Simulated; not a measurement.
C$_{2}$H$_{6}$As, doublet, at a GFN2-xTB geometry; the program with HF/STO-3G.

The program was given this input:
Input for the program:
```yaml
crystal:
  periodic: [false, false, false]
  atoms:
    - {symbol: C, position_ang: [1.43165747, -0.26662666, 0.83562543]}
    - {symbol: As, position_ang: [0.01549836, 0.11970649, -0.48591476]}
    - {symbol: C, position_ang: [-1.48306720, -0.13045273, 0.77620648]}
    - {symbol: H, position_ang: [1.31454001, -1.27079246, 1.24207516]}
    - {symbol: H, position_ang: [2.41716250, -0.19510628, 0.38106464]}
    - {symbol: H, position_ang: [1.38575203, 0.43815420, 1.66535037]}
    - {symbol: H, position_ang: [-1.47667013, -1.14038904, 1.18517416]}
    - {symbol: H, position_ang: [-2.43831371, 0.03173823, 0.28208196]}
    - {symbol: H, position_ang: [-1.40545812, 0.56855762, 1.60844936]}
basis:
  gaussian:
    orbitals: STO-3G
hamiltonian:
  xc: hf
magnetization: {spin_polarized: true, initial_magnetization: 1}
output: {forces: true}
```

Output, abridged:

```
Functional definition: HF
401 factors; integrals over basis functions are off by at most 2.8e-5 eV
mean field evaluation 1: about -62247.8151 eV, gradient 8.0e0 eV
mean field evaluation 2: about -62247.9045 eV, gradient 7.9e0 eV
mean field evaluation 4: about -62248.5369 eV, gradient 7.7e-1 eV
mean field evaluation 8: about -62248.5490 eV, gradient 8.5e-3 eV
mean field -62248.54903402 eV, -2287.5919834181 hartree, gradient 2.8e-5 eV, S^2 0.758814; 0 other end points of the search recorded, 0 dependent functions left out
the calculation of the forces begins
reference -62248.54903402 eV, -2287.5919834181 hartree; 26, 25 occupied and 8, 9 virtual orbitals, 401 factors
Total energy: -62248.54903402 eV, -2287.5919834181 hartree
Atom 0 at     1.431657    -0.266627     0.835625 Å, force    -0.616984     0.127476    -0.410875 eV/Å
Atom 1 at     0.015498     0.119706    -0.485915 Å, force    -0.034418    -0.265839     1.079099 eV/Å
Atom 2 at    -1.483067    -0.130453     0.776206 Å, force     0.642374     0.068640    -0.385202 eV/Å
Atom 3 at     1.314540    -1.270792     1.242075 Å, force     0.080185     0.223292    -0.066779 eV/Å
Atom 4 at     2.417162    -0.195106     0.381065 Å, force    -0.204154    -0.013444     0.088625 eV/Å
Atom 5 at     1.385752     0.438154     1.665350 Å, force     0.063715    -0.171961    -0.164676 eV/Å
Atom 6 at    -1.476670    -1.140389     1.185174 Å, force    -0.056244     0.229665    -0.069560 eV/Å
Atom 7 at    -2.438314     0.031738     0.282082 Å, force     0.198239    -0.032243     0.096828 eV/Å
Atom 8 at    -1.405458     0.568558     1.608449 Å, force    -0.072714    -0.165587    -0.167457 eV/Å
Dipole moment:    -0.004577    -0.035355     0.143512 e Å
```
